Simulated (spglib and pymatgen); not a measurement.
**TmAl in Pbcm**

```cif
data_Al8Tm8
_chemical_formula_sum 'Tm8 Al8'
_space_group_name_H-M_alt 'Pbcm'
_space_group_IT_number 57
_space_group_name_Hall '-P 2c 2b'
_cell_length_a 5.75051
_cell_length_b 11.23607
_cell_length_c 5.53246
_cell_angle_alpha 90.000
_cell_angle_beta 90.000
_cell_angle_gamma 90.000
loop_
_space_group_symop_operation_xyz
  'x, y, z'
  '-x, -y, -z'
  '-x, -y, z+1/2'
  'x, y, -z+1/2'
  'x, -y+1/2, -z'
  '-x, y+1/2, z'
  '-x, y+1/2, -z+1/2'
  'x, -y+1/2, z+1/2'
loop_
_atom_site_label
_atom_site_type_symbol
_atom_site_symmetry_multiplicity
_atom_site_Wyckoff_symbol
_atom_site_fract_x
_atom_site_fract_y
_atom_site_fract_z
_atom_site_occupancy
Tm1 Tm 4 d 0.16062 0.01640 0.25000 1
Tm2 Tm 4 d 0.39830 0.33137 0.25000 1
Al1 Al 4 c 0.06929 0.75000 0.00000 1
Al2 Al 4 d 0.65906 0.09715 0.25000 1
```

Problem. Decompose the zone-centre vibrations into irreducible representations and say which are IR or Raman active.

Solution. Point group mmm, 16 atoms in the primitive cell, 48 modes. Γ = 7Ag + 8B1g + 5B2g + 4B3g + 4Au + 5B1u + 8B2u + 7B3u. Acoustic: B1u + B2u + B3u. IR active: 4B1u + 7B2u + 6B3u. Raman active: 7Ag + 8B1g + 5B2g + 4B3g. Silent: 4Au. (Labels as in phonopy's character tables, standard setting.)

Coordinates from mp-16721 of the Materials Project (computed, not measured). By spglib and pymatgen, symprec 0.01 Å.
